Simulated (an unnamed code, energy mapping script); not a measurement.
**FeCl: exchange couplings from total energies**

Aim: the exchange couplings of FeCl from the energies of a few collinear orders, and the ordering temperature that they give.

Calculated with the unnamed code; PBE with U = 4.5 eV on Fe d, ortho-atomic projectors; plane waves, U on orthogonalised atomic orbitals unless named otherwise, collinear spin, no spin–orbit coupling.

Most raw output is cut from this account.

## (1) Starting point

Symmetry: F-43m, No. 216, cubic system. The conventional cell has a = 5.646 Å, b = 5.646 Å, c = 5.646 Å, α = 90.00°, β = 90.00°, γ = 90.00°. Nearest to Fe lie 4 Cl at 2.44 Å. Nearest to Cl lie 4 Fe at 2.44 Å. invented: CuI (F-43m) with Cl for I, Fe for Cu. Farther neighbours and most contacts between anions are not listed.

This cell was built for the study (invented: CuI (F-43m) with Cl for I, Fe for Cu), not taken from an experiment; the compound need not form in this structure.

The cell was relaxed beforehand in the unnamed code under PBE with U = 3.6 eV on Fe d, ortho-atomic projectors, from parallel moments.

The U corrects the self-interaction that lets semilocal functionals spread d and f electrons too far. Its value here is typed, not computed.

## (2) A first run with parallel moments

One run in the crystal's own cell, under PBE with U = 4.27 eV on Fe d, ortho-atomic projectors, shows which elements keep a moment. Transition or f elements with 0.3 μB or more enter the spin model; moments induced on other atoms do not.

Input file input.yaml:

```yaml
crystal:
  lattice:
    - [0.0, 2.823238347, 2.823238347]
    - [2.823238347, 0.0, 2.823238347]
    - [2.823238347, 2.823238347, 0.0]
  atoms:
    - { symbol: Fe, position: [0.25, 0.25, 0.25], spin: 4.0 }
    - { symbol: Cl, position: [0.0, 0.0, 0.0] }
magnetization:
  spin_polarized: true
kpoints:
  mp_grid: { grid: [8, 8, 8] }
hamiltonian:
  xc: pbe
  hubbard:
    sites: [{ species: Fe, l: d, u_eff: 4.27 }]
    projectors: ortho-atomic
scf:
  occupations: { method: fermi_dirac, width: 0.05 }
output:
  eigenvalues: true
```

Launch:

```bash
> dft run input.yaml --threads 4 --pin off --max-ram 8192MiB --backend cpu --events-out ev --progress --plain --runs-dir out
```

Wall time 7.3 s (4 threads of Arm Neoverse V1, shared host); peak memory 0.63 GiB.

Spin moment in the sphere by atom:

```
atom  spin moment in the sphere (μB)
 Fe1                            2.70
 Cl2                            0.02
```

The run ends ferromagnetic; Fe carries the moments.

## (3) A run to fix the orbital filling

A corrected shell can settle in several orbital fillings. One parallel run, with an occupation width a fifth wider than the orders use, therefore is to supply the occupation matrices. All orders start from them.

input.yaml, the sections that differ from step 2:

```yaml
kpoints:
  mp_grid: { grid: [7, 7, 7] }
hamiltonian:
  xc: pbe
  hubbard:
    sites: [{ species: Fe, l: d, u_eff: 4.5 }]
    projectors: ortho-atomic
scf:
  occupations: { method: fermi_dirac, width: 0.06 }
# crystal, magnetization, output: as in step 2
```

The job ended after 5.1 s (4 threads; peak memory 0.51 GiB; 19 s of CPU time).

This step gave:

```
final state                       : ferromagnetic
electrons in the corrected shells : 6.964 e
largest moment                    : 2.699 μB
```

## (4) Parallel start in cell A (4 atoms)

The parallel order is the zero of energy for this cell and mesh.

Input file input.yaml:

```yaml
crystal:
  lattice:
    - [0.0, -2.823238347, -2.823238347]
    - [0.0, 2.823238347, -2.823238347]
    - [5.646476694, 0.0, 0.0]
  atoms:
    - { symbol: Fe, position: [0.0, 0.5, 0.75], spin: 4.0 }
    - { symbol: Fe, position: [0.5, 0.0, 0.25], spin: 4.0 }
    - { symbol: Cl, position: [0.5, 0.5, 0.5] }
    - { symbol: Cl, position: [0.0, 0.0, 0.0] }
magnetization:
  spin_polarized: true
kpoints:
  mp_grid: { grid: [6, 6, 4] }
hamiltonian:
  xc: pbe
  hubbard:
    sites:
      - { species: Fe, l: d, u_eff: 4.5 }
      - { site: 0, l: d, u_eff: 4.5, starting_ns: [{ spin: up, occupation_matrix: fe1_major }, { spin: down, occupation_matrix: fe1_minor }] }
      - { site: 1, l: d, u_eff: 4.5, starting_ns: [{ spin: up, occupation_matrix: fe1_major }, { spin: down, occupation_matrix: fe1_minor }] }
    projectors: ortho-atomic
    occupation_matrices:
      fe1_major:
        matrix:
          - [0.986, 0.0, 0.0, 0.0, 0.0]
          - [0.0, 0.987, 0.0, 0.0, 0.0]
          - [0.0, 0.0, 0.987, 0.0, 0.0]
          - [0.0, 0.0, 0.0, 0.986, 0.0]
          - [0.0, 0.0, 0.0, 0.0, 0.987]
      fe1_minor:
        matrix:
          - [0.969, 0.0, 0.0, 0.0, 0.0]
          - [0.0, 0.032, 0.0, 0.0, 0.0]
          - [0.0, 0.0, 0.032, 0.0, 0.0]
          - [0.0, 0.0, 0.0, 0.969, 0.0]
          - [0.0, 0.0, 0.0, 0.0, 0.032]
scf:
  occupations: { method: fermi_dirac, width: 0.05 }
output:
  eigenvalues: true
  write_density: true
  write_potential: true
  elf: true
  volumetric_format: npy
```

Elapsed: 8.1 s, on 4 threads; peak memory 0.45 GiB; 29 s of CPU time.

Spin moment in the sphere by atom:

```
atom  spin moment in the sphere (μB)
 Fe1                            2.70
 Fe2                            2.70
 Cl3                            0.01
 Cl4                            0.01
```

The run ends ferromagnetic.

Spin density in the ac plane of the conventional cell at fractional y = 0.000, with atoms of Cl within 0.2 Å of it.

Ten even steps from '_' (-2.05 × 1e-3 e/Å³) to '@' (9.53 × 1e-3 e/Å³), each cell a mean:
```
**++::==**####******####++----**
==--::--**@@%%##**%%@@%%++::::--
::::::::++%%@@##**%%@@##--::::::
==++==..__++##**++****::__--++==
**##%%==..::==----==--..::**%%##
**%%@@%%++::::::--::::--**@@@@##
**##%%##++::--++++==::==**%%%%**
++**##**==::==****++----++******
****####++----****++::==**####**
**%%@@%%++::::--==--::--**@@%%##
**%%@@##--::::::::::::::++%%@@##
++****::__--++====++==..__++##**
--==--..::**%%****##%%==..::==--
--::::--**@@@@##**%%@@%%++::::::
++==::==**%%%%****##%%##++::--++
**++----++******++**##**==::==**
```
Columns run along a (5.6 Å), rows up along c (5.6 Å), edges of the conventional cell, whose origin can differ from the input's. Atoms in or near the plane, at fractional coordinates: Cl at (0.50, 0.50), Cl at (0.00, 0.00).

ELF in the ac plane of the conventional cell at fractional y = 0.000, with atoms of Cl within 0.2 Å of it. It is the smooth field of the valence electrons, not physical close to the nuclei.

Ten even steps from '_' (0.01) to '@' (0.84), each cell a mean:
```
**@@@@##--____________..++@@@@##
@@@@%%++..____________..--##@@@@
@@%%++::....__________....==##@@
++==::........----::........--++
..........::++####**--::........
______..::++%%@@@@@@##--..______
______..==%%@@@@%%@@@@**::______
______..++@@@@**==%%@@##--______
______..++@@@@##**@@@@##::______
______..--##@@@@@@@@%%++..______
______....==##@@@@%%++::....____
--::........--++++==::........--
##**--....................::++##
@@@@##--..____________..::++%%@@
%%@@@@**::____________..==%%@@@@
==%%@@##--____________..++@@@@**
```
Columns run along a (5.6 Å), rows up along c (5.6 Å), edges of the conventional cell, whose origin can differ from the input's. Atoms in or near the plane, at fractional coordinates: Cl at (0.50, 0.50), Cl at (0.00, 0.00).

## (5) Compensated +− start in cell A (4 atoms)

This order reverses 8 of the 12 neighbours at 3.99 Å and 0 of the 6 neighbours at 5.65 Å, counted for an average magnetic atom.

Edit input.yaml of step 4 so:

```diff
@@ -7,3 +7,3 @@
     - { symbol: Fe, position: [0.0, 0.5, 0.75], spin: 4.0 }
-    - { symbol: Fe, position: [0.5, 0.0, 0.25], spin: 4.0 }
+    - { symbol: Fe, position: [0.5, 0.0, 0.25], spin: -4.0 }
     - { symbol: Cl, position: [0.5, 0.5, 0.5] }
@@ -20,3 +20,3 @@
       - { site: 0, l: d, u_eff: 4.5, starting_ns: [{ spin: up, occupation_matrix: fe1_major }, { spin: down, occupation_matrix: fe1_minor }] }
-      - { site: 1, l: d, u_eff: 4.5, starting_ns: [{ spin: up, occupation_matrix: fe1_major }, { spin: down, occupation_matrix: fe1_minor }] }
+      - { site: 1, l: d, u_eff: 4.5, starting_ns: [{ spin: up, occupation_matrix: fe1_minor }, { spin: down, occupation_matrix: fe1_major }] }
     projectors: ortho-atomic
```

Wall time 7.9 s (4 threads); peak memory 0.47 GiB; 30 s of CPU time.

Spin moment in the sphere by atom:

```
atom  spin moment in the sphere (μB)
 Fe1                            2.68
 Fe2                           -2.68
 Cl3                            0.00
 Cl4                            0.00
```

The run ends antiferromagnetic, 24.01 meV a magnetic atom below the parallel order of its cell.

Spin density in the ac plane of the conventional cell at fractional y = 0.000, with atoms of Cl within 0.2 Å of it.

Ten even steps from '_' (-9.71 × 1e-3 e/Å³) to '@' (9.70 × 1e-3 e/Å³), each cell a mean:
```
##@@%%++::..::--++######**--____
**@@##==::__..--++##@@%%**--....
++**++++--....--++%%@@##++==----
==----++**--::--++####==--++**++
==::..--++++====++++++====##%%**
==..__..--++####==::--++##@@%%**
==::....--**@@@@::__::==##%%%%**
==--::::==**%%%%--..::==**####**
==::::::--**@@@@::__..==##%%##**
==::__..--**%%%%--__::++##@@%%**
==..__::==++****==--====**%%%%**
==::::++**==--==++****==--**##**
======++++::..--++##%%**====++++
++##**==::__..--++%%@@%%**==::::
##@@##++::....--++##%%%%**--____
**%%##++--::::--++**####++--....
```
Columns run along a (5.6 Å), rows up along c (5.6 Å), edges of the conventional cell, whose origin can differ from the input's. Atoms in or near the plane, at fractional coordinates: Cl at (0.50, 0.50), Cl at (0.00, 0.00).

ELF in the ac plane of the conventional cell at fractional y = 0.000, with atoms of Cl within 0.2 Å of it. It is the smooth field of the valence electrons, not physical close to the nuclei.

Ten even steps from '_' (0.01) to '@' (0.84), each cell a mean:
```
**@@@@##::____________..++@@@@##
@@@@%%++..____________..--##@@@@
@@%%++::..____________....==##@@
++==::........::--::........--++
..........::++####**--::........
______..::++%%@@@@@@##--..______
______..==%%@@@@%%@@@@**::______
______..++@@@@**==%%@@##--______
______..++@@@@##**@@@@##::______
______..--##@@@@@@@@%%++..______
______....==##@@@@%%++::..______
--::........--++++==::........::
##**--....................::++##
@@@@##--..____________..::++%%@@
%%@@@@**::____________..==%%@@@@
==%%@@##--____________..++@@@@**
```
Columns run along a (5.6 Å), rows up along c (5.6 Å), edges of the conventional cell, whose origin can differ from the input's. Atoms in or near the plane, at fractional coordinates: Cl at (0.50, 0.50), Cl at (0.00, 0.00).

## (6) Run 3 (parallel; cell B, 4 atoms)

The parallel order again, as the reference for this cell.

This run holds the same structure in another cell (c 5.646 → 6.915 Å, α 90.0 → 73.2°, β 90.0 → 73.2°, γ 90.0 → 60.0°).

Input file input.yaml:

```yaml
crystal:
  lattice:
    - [0.0, -2.823238347, -2.823238347]
    - [-2.823238347, 0.0, -2.823238347]
    - [2.823238347, 2.823238347, -5.646476694]
  atoms:
    - { symbol: Fe, position: [0.125, 0.125, 0.625], spin: 4.0 }
    - { symbol: Fe, position: [0.625, 0.625, 0.125], spin: 4.0 }
    - { symbol: Cl, position: [0.5, 0.5, 0.5] }
    - { symbol: Cl, position: [0.0, 0.0, 0.0] }
magnetization:
  spin_polarized: true
kpoints:
  mp_grid: { grid: [7, 7, 7] }
hamiltonian:
  xc: pbe
  hubbard:
    sites:
      - { species: Fe, l: d, u_eff: 4.5 }
      - { site: 0, l: d, u_eff: 4.5, starting_ns: [{ spin: up, occupation_matrix: fe1_major }, { spin: down, occupation_matrix: fe1_minor }] }
      - { site: 1, l: d, u_eff: 4.5, starting_ns: [{ spin: up, occupation_matrix: fe1_major }, { spin: down, occupation_matrix: fe1_minor }] }
    projectors: ortho-atomic
    occupation_matrices:
      fe1_major:
        matrix:
          - [0.986, 0.0, 0.0, 0.0, 0.0]
          - [0.0, 0.987, 0.0, 0.0, 0.0]
          - [0.0, 0.0, 0.987, 0.0, 0.0]
          - [0.0, 0.0, 0.0, 0.986, 0.0]
          - [0.0, 0.0, 0.0, 0.0, 0.987]
      fe1_minor:
        matrix:
          - [0.969, 0.0, 0.0, 0.0, 0.0]
          - [0.0, 0.032, 0.0, 0.0, 0.0]
          - [0.0, 0.0, 0.032, 0.0, 0.0]
          - [0.0, 0.0, 0.0, 0.969, 0.0]
          - [0.0, 0.0, 0.0, 0.0, 0.032]
scf:
  occupations: { method: fermi_dirac, width: 0.05 }
output:
  eigenvalues: true
```

Elapsed: 9.4 s, on 4 threads; peak memory 0.52 GiB.

The run ends ferromagnetic. For each magnetic atom its energy differs from the parallel run of the first cell by -0.05 meV, an error that one common reference would have brought in.

## (7) Run 4 (compensated +−; cell B, 4 atoms)

This order reverses 6 of the 12 neighbours at 3.99 Å and 6 of the 6 neighbours at 5.65 Å, counted for an average magnetic atom.

Edit input.yaml of step 6 so:

```diff
@@ -7,3 +7,3 @@
     - { symbol: Fe, position: [0.125, 0.125, 0.625], spin: 4.0 }
-    - { symbol: Fe, position: [0.625, 0.625, 0.125], spin: 4.0 }
+    - { symbol: Fe, position: [0.625, 0.625, 0.125], spin: -4.0 }
     - { symbol: Cl, position: [0.5, 0.5, 0.5] }
@@ -20,3 +20,3 @@
       - { site: 0, l: d, u_eff: 4.5, starting_ns: [{ spin: up, occupation_matrix: fe1_major }, { spin: down, occupation_matrix: fe1_minor }] }
-      - { site: 1, l: d, u_eff: 4.5, starting_ns: [{ spin: up, occupation_matrix: fe1_major }, { spin: down, occupation_matrix: fe1_minor }] }
+      - { site: 1, l: d, u_eff: 4.5, starting_ns: [{ spin: up, occupation_matrix: fe1_minor }, { spin: down, occupation_matrix: fe1_major }] }
     projectors: ortho-atomic
```

The job ended after 11 s (4 threads; peak memory 0.53 GiB).

The run ends antiferromagnetic, 19.09 meV a magnetic atom below the parallel order of its cell.

## (8) The fit

Each energy difference is a sum of couplings weighted by the pairs that the order reverses. A few near shells are fitted to the differences by least squares. Energies are those extrapolated to zero occupation width, not the free energies F.

The orders side by side; each is measured from the parallel order in the same cell and on the same mesh:

```
                   order  atoms  energy (meV a magnetic atom)  moments (μB)  moments kept as typed  opposed neighbours at 3.99, 5.65 Å
      parallel in cell A      4                          0.00          2.70                    yes                                0, 0
compensated +− in cell A      4                        -24.01          2.68                    yes                                8, 0
      parallel in cell B      4                          0.00          2.70                    yes                                0, 0
compensated +− in cell B      4                        -19.09          2.69                    yes                                6, 6
```

Fitted to E = −Σ J e·e over ordered pairs of unit vectors (J > 0 favours parallel moments):

```
 pair  distance (Å)  neighbours  J (meV)
Fe–Fe          3.99          12    -1.50
Fe–Fe          5.65           6  -0.0904
```

These orders cannot tell some unfitted shells from fitted ones: the value at 3.99 Å holds J(3.99) + 2 J(6.92); other unfitted shells add to the values wholly or in part. No temperature is drawn.

## (9) Outcome

```yaml
lowest_order_tried: compensated +− in cell A
largest_fitted_value_a_combination_of_shells_fe_fe_at_3p99_a: -1.50 meV
```

**Reading.** Of the orders tried, FeCl prefers the order “compensated +− in cell A” under PBE+U (4.5 eV), with 8 of 12 neighbours at 3.99 Å and 0 of 6 neighbours at 5.65 Å opposed. Orders that were not tried, spirals among them, may lie lower. The largest fitted value is -1.5 meV, at 3.99 Å. It is a combination of shells that these orders cannot split, so neither its size nor its sign can be laid on that pair alone. The orders also reverse pairs at 6.92 Å, which are not fitted, so the fitted values hold their part too. No fitted order reverses the pairs at 7.99 Å, so their coupling is unknown and is set to zero in the model. 2 energy differences fix 2 couplings with none to spare, so the fit tests nothing. In the fitted orders moments change by up to 0.6 % against the parallel run of the same cell, so their size stays put. With a near shell that the orders cannot separate, no temperature is given.

[Logs and program files are shortened in this print: banners, set-up blocks, solver, clock and traceback lines can be left out without a mark of their own.]

[Logs are printed without paths, hosts, clocks, repeated set-up lines and the standing remarks that a program may print on its own settings, such as how far it seeks lower states.]

[Hosts, paths, dates, database ids (printed as entryN), source tags and the programs' standing remarks are cut or masked in the printed files.]

[Where a cell is said to come from a database of computed structures, the database is the Materials Project.]
